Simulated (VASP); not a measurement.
**YCo5: the relaxed cell at several levels of theory**

Which functional gives which lattice for YCo5? The starting structure is a measured crystal structure from the Crystallography Open Database. The first relaxation on each setting starts from this cell expanded by 3 % in volume.

Main program and level: VASP 6.6.1; Kohn-Sham DFT with plane waves and PAW; PBEsol, LDA, PBE, PBEsol + D3(BJ) and r2SCAN.

## 1. The starting structure

The structure is hexagonal, space group P6/mmm (No. 191). The conventional cell has a = 4.942 Å, b = 4.942 Å, c = 3.976 Å, α = 90.00°, β = 90.00°, γ = 120.00°. Nearest to Y lie 18 Co at 2.85 to 3.17 Å. Nearest to Co lie 8 Co at 2.45 to 2.47 Å and 4 Y at 3.17 Å. Co has 9 Co at 2.45 to 2.85 Å and 3 Y at 2.85 Å nearest. Farther neighbours are not listed.

## 2. Relaxation with PBEsol

PBEsol restores the gradient expansion of exchange and is tuned for the cells of solids. This run starts from the cell of an earlier relaxation, which isn't shown; the restart sets up the plane waves anew.

The input, INCAR:

```
SYSTEM = YCo5
PREC = Accurate
ENCUT = 450
EDIFF = 1E-06
NELM = 100
ISMEAR = 1
SIGMA = 0.15
LREAL = .FALSE.
ALGO = Normal
GGA = PS
NBANDS = 43
ISPIN = 2
MAGMOM = 0 2 2 2 2 2
LASPH = .TRUE.
LMAXMIX = 4
LORBIT = 11
LWAVE = .FALSE.
LCHARG = .FALSE.
KPAR = 8
IBRION = 2
NSW = 50
ISIF = 3
EDIFFG = -0.006
```

The input, POSCAR:

```
YCo5
1.0
    4.8277149582      0.0000000000      0.0000000000
   -2.4138574791      4.1809237961      0.0000000000
    0.0000000000      0.0000000000      3.8925940548
Y Co
1 5
Direct
    0.0000000000      0.0000000000      0.0000000000
    0.0000000000      0.5000000000      0.5000000000
    0.5000000000      0.5000000000      0.5000000000
    0.5000000000      0.0000000000      0.5000000000
    0.6666666667      0.3333333333      0.0000000000
    0.3333333333      0.6666666667      0.0000000000
```

The input, KPOINTS:

```
Automatic mesh
0
Gamma
9 9 8
0 0 0
```

The projector-augmented-wave data sets are Y_sv and Co (PBE family, release 64).

On the command line:

```console
> mpirun -np 8 vasp_std
```

What it wrote:

```text
[banner, memory and clock lines left out]
running    8 mpi-ranks, on    1 nodes
 distrk:  each k-point on    1 cores,    8 groups
 distr:  one band on    1 cores,    1 groups

 POSCAR found type information on POSCAR Y Co
 POSCAR found :  2 types and       6 ions
|                                                                             |
|           W    W    AA    RRRRR   N    N  II  N    N   GGGG   !!!           |
|           W    W   A  A   R    R  NN   N  II  NN   N  G    G  !!!           |
|           W    W  A    A  R    R  N N  N  II  N N  N  G       !!!           |
|           W WW W  AAAAAA  RRRRR   N  N N  II  N  N N  G  GGG   !            |
|           WW  WW  A    A  R   R   N   NN  II  N   NN  G    G                |
|           W    W  A    A  R    R  N    N  II  N    N   GGGG   !!!           |
|                                                                             |
|     For optimal performance we recommend to set                             |
|       NCORE = 2 up to number-of-cores-per-socket                            |
|     NCORE specifies how many cores store one orbital (NPAR=cpu/NCORE).      |
|     This setting can greatly improve the performance of VASP for DFT.       |
|     The default, NCORE=1 might be grossly inefficient on modern             |
|     multi-core architectures or massively parallel machines. Do your        |
|     Unfortunately you need to use the default for GW and RPA                |
|     calculations (for HF NCORE is supported but not extensively tested      |
|     yet).                                                                   |
|                                                                             |

|                                                                             |
|               ----> ADVICE to this user running VASP <----                  |
|                                                                             |
|     You enforced a specific xc type in the INCAR file but a different       |
|     [... a line on the potential file left out ...]
|     I HOPE YOU KNOW WHAT YOU ARE DOING!                                     |
|                                                                             |

 LDA part: xc-table for (Slater+PW92), standard interpolation
 POSCAR, INCAR and KPOINTS ok, starting setup
 FFT: planning ... GRIDC
 FFT: planning ... GRID_SOFT
 FFT: planning ... GRID
 WAVECAR not read
 entering main loop
       N       E                     dE             d eps       ncg     rms          rms(c)
DAV:   1     0.407810133910E+03    0.40781E+03   -0.22288E+04 10320   0.150E+03
DAV:   2    -0.193213728305E+02   -0.42713E+03   -0.40260E+03 10326   0.348E+02
DAV:   3    -0.517094096753E+02   -0.32388E+02   -0.29476E+02 11570   0.117E+02
DAV:   4    -0.531700131953E+02   -0.14606E+01   -0.14459E+01 15668   0.206E+01
DAV:   5    -0.531968613951E+02   -0.26848E-01   -0.26822E-01 13612   0.266E+00    0.584E+01
DAV:   6    -0.565527963980E+02   -0.33559E+01   -0.75008E+01 11755   0.108E+02    0.347E+01
DAV:   7    -0.609863906833E+02   -0.44336E+01   -0.58452E+01 11998   0.148E+02    0.478E+01
DAV:   8    -0.461817484363E+02    0.14805E+02   -0.22697E+01 13431   0.756E+01    0.191E+01
DAV:   9    -0.460748108836E+02    0.10694E+00   -0.39053E+00 12653   0.207E+01    0.152E+01
DAV:  10    -0.458958714110E+02    0.17894E+00   -0.12059E+00 12665   0.155E+01    0.772E+00
DAV:  11    -0.459502761186E+02   -0.54405E-01   -0.46281E-01 12509   0.771E+00    0.490E+00
DAV:  12    -0.460101305720E+02   -0.59854E-01   -0.75374E-02 12588   0.413E+00    0.345E+00
DAV:  13    -0.460805894487E+02   -0.70459E-01   -0.85307E-02 13797   0.297E+00    0.332E+00
DAV:  14    -0.460655650389E+02    0.15024E-01   -0.36970E-02 15033   0.315E+00    0.231E+00
DAV:  15    -0.460646275129E+02    0.93753E-03   -0.50231E-02 14026   0.283E+00    0.963E-01
DAV:  16    -0.460641321885E+02    0.49532E-03   -0.81297E-03 12557   0.142E+00    0.321E-01
DAV:  17    -0.460640466150E+02    0.85573E-04   -0.87140E-04 11782   0.234E-01    0.219E-01
DAV:  18    -0.460639755048E+02    0.71110E-04   -0.94822E-05 16308   0.181E-01    0.154E-01
DAV:  19    -0.460639550097E+02    0.20495E-04   -0.13613E-04 15089   0.156E-01    0.317E-02
DAV:  20    -0.460639563591E+02   -0.13495E-05   -0.19353E-05 11818   0.474E-02    0.148E-02
DAV:  21    -0.460639568554E+02   -0.49624E-06   -0.29518E-06  7785   0.216E-02
   1 F= -.46063957E+02 E0= -.46062730E+02  d E =-.460640E+02  mag=     6.7973
[... from here on, the cycles between the ionic steps are left out ...]
   2 F= -.46063953E+02 E0= -.46062750E+02  d E =0.422113E-05  mag=     6.7938
   3 F= -.46063328E+02 E0= -.46062209E+02  d E =0.628979E-03  mag=     6.7826
   4 F= -.46059266E+02 E0= -.46058285E+02  d E =0.469109E-02  mag=     6.7613
   5 F= -.46063018E+02 E0= -.46061910E+02  d E =0.939003E-03  mag=     6.7798
   6 F= -.46063256E+02 E0= -.46062126E+02  d E =0.700887E-03  mag=     6.7822
   7 F= -.46063297E+02 E0= -.46062167E+02  d E =0.660345E-03  mag=     6.7825
   8 F= -.46063367E+02 E0= -.46062231E+02  d E =-.702062E-04  mag=     6.7833
   9 F= -.46063554E+02 E0= -.46062405E+02  d E =-.257880E-03  mag=     6.7854
  10 F= -.46063824E+02 E0= -.46062649E+02  d E =-.527799E-03  mag=     6.7895
  11 F= -.46063947E+02 E0= -.46062719E+02  d E =-.650175E-03  mag=     6.7980
  12 F= -.46062528E+02 E0= -.46061223E+02  d E =0.768071E-03  mag=     6.8149
  13 F= -.46063726E+02 E0= -.46062503E+02  d E =-.429623E-03  mag=     6.8028
  14 F= -.46063902E+02 E0= -.46062680E+02  d E =-.605227E-03  mag=     6.7996
  15 F= -.46063927E+02 E0= -.46062707E+02  d E =-.630394E-03  mag=     6.7987
  16 F= -.46063935E+02 E0= -.46062709E+02  d E =-.638711E-03  mag=     6.7984
  17 F= -.46063952E+02 E0= -.46062739E+02  d E =-.163813E-04  mag=     6.7975
  18 F= -.46063965E+02 E0= -.46062768E+02  d E =-.301358E-04  mag=     6.7948
 curvature:  -0.34 expect dE=-0.354E-04 dE for cont linesearch -0.346E-04
 ZBRENT: increasing intervall
 opt :   1.2173  next Energy=   -46.064043 (dE=-0.108E-03)
 bond charge predicted
       N       E                     dE             d eps       ncg     rms          rms(c)
DAV:   1    -0.460658636172E+02   -0.18983E-02   -0.23918E-02 12488   0.151E+00    0.502E-01
DAV:   2    -0.460665042456E+02   -0.64063E-03   -0.18323E-02 12138   0.160E+00    0.565E-01
DAV:   3    -0.460638854242E+02    0.26188E-02   -0.56163E-03 12067   0.949E-01    0.880E-02
DAV:   4    -0.460640891253E+02   -0.20370E-03   -0.62463E-04 16495   0.422E-01    0.306E-01
DAV:   5    -0.460638278852E+02    0.26124E-03   -0.42241E-04 13886   0.431E-01    0.834E-02
DAV:   6    -0.460638240826E+02    0.38026E-05   -0.39497E-05 17611   0.738E-02    0.666E-02
DAV:   7    -0.460638244861E+02   -0.40356E-06   -0.27245E-06 10267   0.128E-02
  19 F= -.46063824E+02 E0= -.46062654E+02  d E =0.110736E-03  mag=     6.7897
 curvature:  -0.76 expect dE=-0.112E-04 dE for cont linesearch -0.329E-05
 trial: gam=-0.07365 g(F)=  0.107E-47 g(S)=  0.147E-04 ort = 0.297E-04 (trialstep = 0.341E+00)
 search vector abs. value=  0.115E-04
 reached required accuracy - stopping structural energy minimisation
```

It took 10 min on 8 MPI ranks of Intel Xeon Platinum 8559C (Emerald Rapids), shared host; peak memory 3.4 GiB.

Lines that name or quote the potential files are left out of all logs, and their timing lines are given in words.

OUTCAR, selected parts (step 2):

```text
ion  position               nearest neighbor table
   1  0.000  0.000  0.000-   5 2.79   6 2.79   5 2.79   6 2.79   5 2.79   6 2.79   4 3.10   4 3.10
                             4 3.10   4 3.10   2 3.10   2 3.10   2 3.10   2 3.10   3 3.10   3 3.10
   2  0.000  0.500  0.500-   5 2.39   6 2.39   5 2.39   6 2.39   3 2.41   3 2.41   4 2.41   4 2.41
                             1 3.10   1 3.10   1 3.10   1 3.10
   3  0.500  0.500  0.500-   5 2.39   6 2.39   5 2.39   6 2.39   2 2.41   2 2.41   4 2.41   4 2.41
                             1 3.10   1 3.10   1 3.10   1 3.10
   4  0.500  0.000  0.500-   5 2.39   6 2.39   5 2.39   6 2.39   2 2.41   3 2.41   3 2.41   2 2.41
                             1 3.10   1 3.10   1 3.10   1 3.10
   5  0.667  0.333  0.000-   2 2.39   2 2.39   4 2.39   4 2.39   3 2.39   3 2.39   6 2.79   1 2.79
                             6 2.79   1 2.79   1 2.79   6 2.79
   6  0.333  0.667  0.000-   2 2.39   2 2.39   4 2.39   4 2.39   3 2.39   3 2.39   5 2.79   1 2.79
                             5 2.79   1 2.79   1 2.79   5 2.79

  LATTYP: Found a hexagonal cell.
 ALAT       =     4.8277149582
 C/A-ratio  =     0.8063015502

 Subroutine GETGRP returns: Found 24 space group operations
 (whereof 24 operations were pure point group operations)

The static configuration has the point symmetry D_6h.

 Found     60 irreducible k-points:

   k-points           NKPTS =     60   k-points in BZ     NKDIM =     60   number of bands    NBANDS=     43

   dimension x,y,z NGX =    36 NGY =   36 NGZ =   28
   dimension x,y,z NGXF=    72 NGYF=   72 NGZF=   56

   ENCUT  =  450.0 eV  33.07 Ry    5.75 a.u.   8.35  8.35  6.73*2*pi/ulx,y,z

   NELECT =      56.0000    total number of electrons

 k-points in reciprocal lattice and weights: Automatic mesh
   0.00000000  0.00000000  0.00000000       0.002
   0.11111111 -0.00000000  0.00000000       0.009
   0.22222222 -0.00000000  0.00000000       0.009
   0.33333333 -0.00000000  0.00000000       0.009
   0.44444444 -0.00000000  0.00000000       0.009
   0.11111111  0.11111111  0.00000000       0.009
   0.22222222  0.11111111  0.00000000       0.019
   0.33333333  0.11111111  0.00000000       0.019
   0.44444444  0.11111111  0.00000000       0.009
[...]
0.33333333  0.22222222  0.50000000       0.019
   0.33333333  0.33333333  0.50000000       0.003

 average (electrostatic) potential at core
       1 -31.0837       2 -79.9853       3 -79.9853       4 -79.9853       5 -79.9724
       6 -79.9724

 E-fermi :   8.3191

 spin component 1
 k-point     1 :       0.0000    0.0000    0.0000
  band No.  band energies     occupation
    ...
     26       7.0804      1.00000
     27       7.0804      1.00000
     28       8.0236      1.00881
     29       8.0237      1.00881
     30       8.0404      1.01231
     31       9.5414     -0.00000
     32       9.6973     -0.00000
     33       9.6973     -0.00000
     34       9.8506     -0.00000
     35      10.5688     -0.00000
    ...

 k-point     2 :       0.1111   -0.0000    0.0000
  band No.  band energies     occupation
    ...
     26       7.0617      1.00000
     27       7.0693      1.00000
     28       7.8108      1.00001
     29       7.8994      1.00028
     30       8.0240      1.00887
     31       8.6126     -0.00916
     32       9.6648     -0.00000
     33       9.9613     -0.00000
     34      10.0356     -0.00000
     35      10.8063     -0.00000
    ...

 k-point     3 :       0.2222   -0.0000    0.0000
  band No.  band energies     occupation
    ...
     27       7.0313      1.00000
     28       7.3592      1.00000
     29       7.5403      1.00000
     30       7.8358      1.00003
     31       8.0249      1.00905
     32       9.3430     -0.00000
     33       9.6694     -0.00000
     34      10.1652     -0.00000
     35      11.3094     -0.00000
     36      11.3810      0.00000
    ...

 k-point     4 :       0.3333   -0.0000    0.0000
  band No.  band energies     occupation
    ...
     27       6.9609      1.00000
     28       6.9755      1.00000
     29       7.1435      1.00000
     30       7.3301      1.00000
     31       8.0261      1.00926
     32       8.8265     -0.00001
     33       9.7629     -0.00000
     34      10.3403     -0.00000
     35      11.2561     -0.00000
     36      11.4994      0.00000
    ...

 k-point     5 :       0.4444   -0.0000    0.0000
  band No.  band energies     occupation
    ...
     27       6.9259      1.00000
     28       6.9464      1.00000
     29       6.9492      1.00000
     30       7.1060      1.00000
     31       8.0268      1.00941
     32       8.5695     -0.01991
     33       9.8655     -0.00000
     34      10.4426     -0.00000
     35      11.1487     -0.00000
     36      11.5028      0.00000
    ...

 k-point     6 :       0.1111    0.1111    0.0000
  band No.  band energies     occupation
    ...
     27       7.0482      1.00000
     28       7.4880      1.00000
     29       7.6213      1.00000
     30       8.0245      1.00897
     31       8.1088      1.03171
     32       9.1693     -0.00000
     33      10.0015     -0.00000
     34      10.1155     -0.00000
     35      11.1100     -0.00000
     36      11.4636      0.00000
    ...

  Total       -0.0295984     -0.0295984      0.0089912      0.0000000      0.0000000     -0.0000000
  in kB       -0.6049823     -0.6049823      0.1837781      0.0000000      0.0000000     -0.0000000
  external PRESSURE =      -0.3420621 kB  Pullay stress =       0.0000000 kB

  energy-cutoff  :      450.00
  volume of cell :       78.39
      direct lattice vectors                 reciprocal lattice vectors
     4.823682673 -0.000000000 -0.000000000     0.207310486  0.119690765 -0.000000000
    -2.411841336  4.177431734 -0.000000000    -0.000000000  0.239381530 -0.000000000
     0.000000000  0.000000000  3.889986478     0.000000000  0.000000000  0.257070302

 POSITION                                       TOTAL-FORCE (eV/Angst)
 -----------------------------------------------------------------------------------
      0.00000      0.00000      0.00000         0.000000      0.000000      0.000000
     -1.20592      2.08872      1.94499         0.000000      0.000000      0.000000
      1.20592      2.08872      1.94499         0.000000      0.000000      0.000000
      2.41184      0.00000      1.94499         0.000000      0.000000      0.000000
      2.41184      1.39248     -0.00000         0.000000     -0.000000     -0.000000
     -0.00000      2.78495      3.88999        -0.000000      0.000000      0.000000
 -----------------------------------------------------------------------------------
    total drift:                                0.000000      0.000000      0.000000

  FREE ENERGIE OF THE ION-ELECTRON SYSTEM (eV)
  ---------------------------------------------------
  free  energy   TOTEN  =       -46.0638244861 eV

  energy  without entropy=      -46.0603128582  energy(sigma->0) =      -46.06265394

 reached required accuracy - stopping structural energy minimisation

 total charge
# of ion       s       p       d       f       tot
--------------------------------------------------
    1        2.238   6.469   1.119   0.060   9.886
    2        0.537   0.521   7.272   0.000   8.329
    3        0.537   0.521   7.272   0.000   8.329
    4        0.537   0.521   7.272   0.000   8.329
    5        0.530   0.504   7.304   0.000   8.338
    6        0.530   0.504   7.304   0.000   8.338
--------------------------------------------------
tot          4.908   9.040  37.542   0.060  51.550

 magnetization (x)
# of ion       s       p       d       f       tot
--------------------------------------------------
    1       -0.016  -0.076  -0.213  -0.002  -0.307
    2       -0.006  -0.035   1.495   0.000   1.455
    3       -0.006  -0.035   1.495   0.000   1.455
    4       -0.006  -0.035   1.495   0.000   1.455
    5        0.002  -0.038   1.470   0.000   1.434
    6        0.002  -0.038   1.470   0.000   1.434
--------------------------------------------------
tot         -0.030  -0.257   7.214  -0.002   6.925

[... 6 further parts left out ...]
```

CONTCAR:

```
YCo5
   1.00000000000000
     4.8236826725082969   -0.0000000000000000   -0.0000000000000000
    -2.4118413362541484    4.1774317342554959   -0.0000000000000000
     0.0000000000000000    0.0000000000000000    3.8899864777897704
  Y               Co
     1     5
Direct
     0.0000000000000000    0.0000000000000000    0.0000000000000000
     0.0000000000000000    0.5000000000000000    0.5000000000000000
     0.5000000000000000    0.5000000000000000    0.5000000000000000
     0.5000000000000000    0.0000000000000000    0.5000000000000000
     0.6666666667000030    0.3333333332999970    0.0000000000000000
     0.3333333332999970    0.6666666667000030    1.0000000000000000
```

Logs of long relaxations may skip ionic steps without a mark.

The PAW data sets were made with PBE, which is usual practice but a small mismatch for other functionals. The run keeps the 24 symmetry operations of its start, so it cannot find a distortion of lower symmetry.

With PBEsol the relaxed cell holds 13.064 Å³ an atom, -6.79 % against the measured cell, with a = 4.824 Å and c = 3.890 Å.

(Part 1 of 2 ends here.)

[Lines on the potential files, build, host, timing and source positions are cut from VASP's logs without a mark.]

[Logs are printed without paths, hosts, clocks, repeated set-up lines and the standing remarks that a program may print on its own settings, such as how far it seeks lower states.]

[Hosts, paths, dates, database ids (printed as entryN), source tags and the programs' standing remarks are cut or masked in the printed files.]
